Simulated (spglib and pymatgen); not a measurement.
Total pair distribution g(r) of the ideal crystal, all pairs weighted alike, broadened by a Gaussian of σ = 0.08 Å:

```
r (Å) | g(r)
      1.3 |  0.00
      1.4 | # 0.22
      1.5 | ############# 2.48
      1.6 | ############################## 5.81
      1.7 | ############### 2.87
      1.8 | ## 0.30
      1.9 |  0.01
      2.0 |  0.00
      2.1 |  0.00
      2.2 |  0.00
      2.3 |  0.00
      2.4 |  0.07
      2.5 | ##### 0.95
      2.6 | ############### 3.00
      2.7 | ########### 2.16
      2.8 | ## 0.37
      2.9 | # 0.10
      3.0 | ### 0.55
      3.1 | #### 0.74
      3.2 | # 0.21
      3.3 |  0.06
      3.4 | ## 0.38
      3.5 | #### 0.74
      3.6 | ##### 1.01
      3.7 | ######### 1.66
      3.8 | ######## 1.62
      3.9 | ##### 1.00
      4.0 | #### 0.83
      4.1 | ##### 0.96
      4.2 | ##### 1.04
      4.3 | ###### 1.23
      4.4 | ####### 1.35
      4.5 | ####### 1.41
      4.6 | #### 0.69
      4.7 | ## 0.32
      4.8 | ### 0.68
      4.9 | ######### 1.79
      5.0 | ############ 2.31
      5.1 | ####### 1.43
      5.2 | ## 0.43
      5.3 | ## 0.31
      5.4 | #### 0.85
      5.5 | ####### 1.38
      5.6 | ###### 1.24
      5.7 | ####### 1.32
      5.8 | ####### 1.38
      5.9 | ##### 0.89
      6.0 | #### 0.86
```

Which structure gives this pair distribution?
A) SiO2, I4/mmm (No. 139), a = b = 8.9441 Å, c = 5.2235 Å, α = β = γ = 90.00°
B) SiO2, P4₃2₁2 (No. 96), a = b = 4.9756 Å, c = 6.9009 Å, α = β = γ = 90.00°
C) SiO2, Ima2 (No. 46), a = 9.8787 Å, b = 8.5164 Å, c = 5.1014 Å, α = β = γ = 90.00°

B, SiO2, P4₃2₁2 (No. 96), a = b = 4.9756 Å, c = 6.9009 Å, α = β = γ = 90.00°

Other candidates: SiO2, DFT-relaxed, Materials Project mp-1179454; SiO2, DFT-relaxed, Materials Project mp-555251.

Coordinates from mp-7029 of the Materials Project (computed, not measured). (spglib and pymatgen; tolerance 0.01 Å.)
